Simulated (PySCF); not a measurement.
Metal–ligand bonds in Cd(F)1–Y. All species are isolated molecules in the gas phase. One relaxed conformer stands for each flexible species; it need not be the lowest. Multiplicities are imposed; where one is given, others were not computed. Strings in code marks are SMILES.

The HOMO from two functionals at the same geometries (BP86-D3(BJ)/def2-SVP), both in PySCF: PBE-D3(BJ)/def2-TZVP and B3LYP-D3(BJ)/def2-TZVP. B3LYP has the VWN-RPA correlation part, as in Gaussian. 

| species | PBE-D3(BJ)/def2-TZVP (eV) |
|---|---|
| Y = Cl | -7.70 |
| Y = F ([Cd(F)2]) | -8.15 |
| Y = OH ([Cd(F)(OH)]) | -6.83 |
| Y = NH2 ([Cd(F)(NH2)]) | -6.27 |
| Y = CH3 ([Cd(F)(CH3)]) | -7.36 |
| Y = OCH3 ([Cd(F)(OCH3)]) | -6.09 |

Question: What does B3LYP-D3(BJ)/def2-TZVP give for each?

Answer: 
- Y = Cl: -8.85
- Y = F ([Cd(F)2]): -9.81
- Y = OH ([Cd(F)(OH)]): -8.26
- Y = NH2 ([Cd(F)(NH2)]): -7.40
- Y = CH3 ([Cd(F)(CH3)]): -8.28
- Y = OCH3 ([Cd(F)(OCH3)]): -7.41
Over these rows, drawn at random from the members with no instability flagged (it was tested for open shells, ions and some series alone), PBE minus B3LYP-D3(BJ): mean +1.27 eV, from +0.93 eV to +1.66 eV.
